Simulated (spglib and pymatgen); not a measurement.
## YAlPd2 in P6₃/mmc

Space group P6₃/mmc (No. 194); a = b = 4.3594 Å, c = 9.1080 Å, α = β = 90.00°, γ = 120.00°

| atom | site | symmetry | x | y | z |
|---|---|---|---|---|---|
| Y | 2c | -6m2 | 0.3333 | 0.6667 | 0.2500 |
| Al | 2a | -3m. | 0.0000 | 0.0000 | 0.0000 |
| Pd | 4f | 3m. | 0.6667 | 0.3333 | 0.0778 |

Describe the stacking of atomic layers parallel to (001) and the surface mesh of an ideal cut.

Surface mesh 4.359 Å × 4.359 Å, angle 120.0°, area 16.46 Å². The stacking repeats (up to a lateral shift) every 9.108 Å. Layers (atoms within 0.1 Å grouped), per mesh:

```csv
layer,height (Å),atoms,gap to next (Å)
1,0.00,Pd,0.71
2,0.71,Al,0.71
3,1.42,Pd,1.57
4,2.99,Y,1.57
5,4.55,Pd,0.71
6,5.26,Al,0.71
7,5.97,Pd,1.57
8,7.54,Y,1.57
```

Coordinates from mp-1078242 of the Materials Project (computed, not measured). Worked out with spglib and pymatgen to 0.01 Å.
